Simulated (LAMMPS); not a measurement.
An MD run on a free Marks decahedron of Cu, 695 atoms, heated at 2e+12 K/s.

Method: classical MD, pair style adp, file AlCu.adp (LAMMPS).

Problem. Give potential energy (eV/atom) against T (K) as the simulation yields it.

Solution. 
```tsv
T (K)	potential energy (eV/atom)
407.4	-3.2304
448.1	-3.2245
488.9	-3.2186
529.6	-3.2127
570.4	-3.2069
611.1	-3.2005
651.8	-3.1940
692.6	-3.1879
733.3	-3.1813
774.1	-3.1749
814.8	-3.1685
855.5	-3.1606
896.3	-3.1530
937.0	-3.1447
977.8	-3.1386
1018	-3.1246
1059	-3.1134
1100	-3.0937
1141	-3.0788
1182	-3.0210
1222	-3.0107
1263	-3.0017
```
